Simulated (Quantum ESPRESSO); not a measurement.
Field gradients of K$_{2}$RbAsF$_{6}$ from PBE PAW (JTH datasets; density from pw.x of a modified build of Quantum ESPRESSO, gradients reconstructed from it by a script). The input of pw.x:

```
&CONTROL
  calculation = 'scf'
  prefix = 'x'
  pseudo_dir = './pseudo'
  outdir = './out'
  tprnfor = .true.
/
&SYSTEM
  ibrav = 0
  nat = 10
  ntyp = 4
  ecutwfc = 45
  ecutrho = 180
  occupations = 'fixed'
  nbnd = 46
/
&ELECTRONS
  conv_thr = 1e-11
/
ATOMIC_SPECIES
K 39.098 K.GGA_PBE-JTH.UPF
Rb 85.468 Rb.GGA_PBE-JTH.UPF
As 74.922 As.GGA_PBE-JTH.UPF
F 18.998 F.GGA_PBE-JTH.UPF
CELL_PARAMETERS angstrom
    0.000000000000     4.706415000000     4.706415000000
    4.706415000000     0.000000000000     4.706415000000
    4.706415000000     4.706415000000     0.000000000000
ATOMIC_POSITIONS crystal
K      0.750000000000     0.750000000000     0.750000000000
K      0.250000000000     0.250000000000     0.250000000000
Rb     0.500000000000     0.500000000000     0.500000000000
As     0.000000000000     0.000000000000     0.000000000000
F      0.780460000000     0.219540000000     0.219540000000
F      0.219540000000     0.780460000000     0.780460000000
F      0.219540000000     0.780460000000     0.219540000000
F      0.780460000000     0.219540000000     0.780460000000
F      0.219540000000     0.219540000000     0.780460000000
F      0.780460000000     0.780460000000     0.219540000000
K_POINTS automatic
4 4 4 0 0 0
```
Geometry: a computed entry of the Materials Project; it was not checked against measured cells. It is K2RbAsF6 in Fm-3m; whether this form has been observed was not checked. Stability against distortions was not tested.

Vzz is the sum of three terms, each taken along its main axis: the smooth valence density, the ions (nucleus and frozen core) with the augmentation charges of all other spheres, and the all-electron minus smooth density in the atom's own sphere. The split hangs on the datasets.  Cores are frozen. Against all-electron runs on small test molecules, this scheme's |Vzz| missed by −6 to +4 % (−29 % in KF) on F.

```csv
site,smooth valence density,ions and other spheres,own sphere,Vzz (a.u.)
"F (atoms 5, 6, 7, 8, 9, 10)",-0.210,0.335,[?],[?]
```

**Question.** Fill in the missing entries.

**Answer.** 
- F (atoms 5, 6, 7, 8, 9, 10), own sphere: 0.528
- F (atoms 5, 6, 7, 8, 9, 10), Vzz (a.u.): 0.654
